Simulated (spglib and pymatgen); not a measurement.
# Y(NiB)2 in C2/c

Space group C2/c (No. 15); a = 8.3809 Å, b = 5.2743 Å, c = 6.8069 Å, α = γ = 90.00°, β = 126.95°

```tsv
atom	site	symmetry	x	y	z
Y	4e	2	0.0000	0.1187	0.2500
Ni	8f	1	0.3752	0.0947	0.2999
B	8f	1	0.1709	0.3264	0.0263
```

Q: Do the factor-group analysis of the Γ-point phonons.

A: Point group 2/m, 10 atoms in the primitive cell, 30 modes. Γ = 7Ag + 8Bg + 7Au + 8Bu. Acoustic: Au + 2Bu. IR active: 6Au + 6Bu. Raman active: 7Ag + 8Bg. Silent: none. (Labels as in phonopy's character tables, standard setting.)

The structure is the DFT-relaxed one (GGA, GGA+U or r2SCAN) of Materials Project entry mp-1079994. Analysis: spglib and pymatgen, 0.01 Å.
